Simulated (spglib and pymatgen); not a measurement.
```cif
data_Dy24Ga4Ni8
_chemical_formula_sum 'Dy24 Ga4 Ni8'
_space_group_name_H-M_alt 'Immm'
_space_group_IT_number 71
_space_group_name_Hall '-I 2 2'
_cell_length_a 9.21573
_cell_length_b 9.59354
_cell_length_c 9.86321
_cell_angle_alpha 90.000
_cell_angle_beta 90.000
_cell_angle_gamma 90.000
loop_
_space_group_symop_operation_xyz
  'x, y, z'
  '-x, -y, -z'
  '-x, -y, z'
  'x, y, -z'
  'x, -y, -z'
  '-x, y, z'
  '-x, y, -z'
  'x, -y, z'
  'x+1/2, y+1/2, z+1/2'
  '-x+1/2, -y+1/2, -z+1/2'
  '-x+1/2, -y+1/2, z+1/2'
  'x+1/2, y+1/2, -z+1/2'
  'x+1/2, -y+1/2, -z+1/2'
  '-x+1/2, y+1/2, z+1/2'
  '-x+1/2, y+1/2, -z+1/2'
  'x+1/2, -y+1/2, z+1/2'
loop_
_atom_site_label
_atom_site_type_symbol
_atom_site_symmetry_multiplicity
_atom_site_Wyckoff_symbol
_atom_site_fract_x
_atom_site_fract_y
_atom_site_fract_z
_atom_site_occupancy
Dy1 Dy 8 l 0.00000 0.30391 0.26664 1
Dy2 Dy 8 m 0.19299 0.00000 0.32755 1
Dy3 Dy 8 n 0.21338 0.17932 0.00000 1
Ga1 Ga 2 b 0.50000 0.00000 0.00000 1
Ga2 Ga 2 d 0.00000 0.50000 0.00000 1
Ni1 Ni 4 h 0.00000 0.14945 0.50000 1
Ni2 Ni 4 i 0.00000 0.00000 0.12231 1
```

**Question.** List the strongest reflections for Mo Kα radiation (λ = 0.71073 Å).

**Answer.** Simulated powder pattern, Mo Kα, λ = 0.71073 Å (kinematic, ideal powder, no thermal factors, no anomalous dispersion; the 30 strongest lines at most, above 1 %, up to 2θ = 45°):

```
2θ (°)  I/Imax (%)          hkl
------  ----------  -----------
12.12           22        (202)
13.12           21        (013)
13.42           24        (031)
13.51          9.8        (130)
13.95           30        (310)
14.82          100        (222)
15.85           51        (213)
15.86           63        (132)
16.09           48        (231)
16.33           26        (321)
16.57           16        (004)
17.75           24        (400)
18.22           19        (303)
18.65           23        (024)
24.37           10        (404)
24.44           14        (035)
24.91          8.5        (334)
25.23           19        (350)
25.54           11        (503)
25.68           13        (060)
25.85          8.3        (424)
26.19          9.4        (325)
26.35           20        (253)
26.54           12        (206)
27.05           37        (532)
27.52          8.1        (154)
30.33          8.3        (354)
31.67          8.3  (363)+(271)
33.26           10        (237)
36.67           13  (282)+(347)
```

The structure is the DFT-relaxed one (GGA, GGA+U or r2SCAN) of Materials Project entry mp-1189487. By spglib and pymatgen, symprec 0.01 Å.
